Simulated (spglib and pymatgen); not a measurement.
A powder of Nd5Ge3C is hexagonal.

Simulated powder pattern, Cu Kα, λ = 1.54184 Å (kinematic, ideal powder, no thermal factors, no anomalous dispersion; the 18 strongest lines at most, above 1 %, up to 2θ = 90°):

| 2θ (°) | I/Imax (%) |
|---|---|
| 26.36 | 12 |
| 28.87 | 32 |
| 30.87 | 41 |
| 33.36 | 67 |
| 33.66 | 100 |
| 35.13 | 20 |
| 43.02 | 11 |
| 49.22 | 19 |
| 51.37 | 30 |
| 54.27 | 11 |
| 54.90 | 18 |
| 55.10 | 16 |
| 63.75 | 10 |
| 64.69 | 11 |
| 67.05 | 20 |
| 69.54 | 11 |
| 77.98 | 8.6 |
| 80.85 | 11 |

### Question
Assign Miller indices and find the cell.

### Answer
Centring P, a = 8.849 Å, b = 8.849 Å, c = 6.761 Å, α = 90.00°, β = 90.00°, γ = 120.00°. Lines: 26.36° (0002), 28.87° (1 0 -1 2), 30.87° (2 1 -3 0), 33.36° (1 1 -2 2), 33.66° (2 1 -3 1), 35.13° (3 0 -3 0), 43.02° (2 2 -4 1), 49.22° (2 2 -4 2), 51.37° (2 1 -3 3), 54.27° (0004), 54.90° (4 1 -5 0), 55.10° (4 0 -4 2), 63.75° (2 1 -3 4), 64.69° (3 3 -6 1), 67.05° (5 0 -5 2), 69.54° (3 3 -6 2), 77.98° (2 1 -3 5), 80.85° (4 1 -5 4). The structure behind the pattern has space group P6₃/mcm (No. 193); the lines alone need not fix it.

The structure is the DFT-relaxed one (GGA, GGA+U or r2SCAN) of Materials Project entry mp-1188470. Analysis: spglib and pymatgen, 0.01 Å.
